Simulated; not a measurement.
Job for the program: R-SVWN5/def2-TZVPP on CH2BNO2 (SMILES O=C=NBO), a point of a torsion scan.

Input for the program:
```yaml
crystal:
  periodic: [false, false, false]
  atoms:
    - {symbol: O, position_ang: [2.74568295, 0.29935777, -0.73468790]}
    - {symbol: C, position_ang: [1.69297101, 0.00382633, -0.36216222]}
    - {symbol: N, position_ang: [0.66763417, -0.40360687, 0.08154258]}
    - {symbol: B, position_ang: [-0.72496630, -0.39929595, 0.33579726]}
    - {symbol: O, position_ang: [-1.42015354, 0.70630274, 0.04049729]}
    - {symbol: H, position_ang: [-1.17007656, -1.34318331, 0.87960403]}
    - {symbol: H, position_ang: [-2.19998767, 0.89886379, 0.55688427]}
basis:
  gaussian:
    orbitals: def2-TZVPP
hamiltonian:
  xc: {name: SVWN5}
scf: {lower_state_search: off}
```

**Question.** Give the final energy of this run.

**Answer.** -267.4362 hartree.
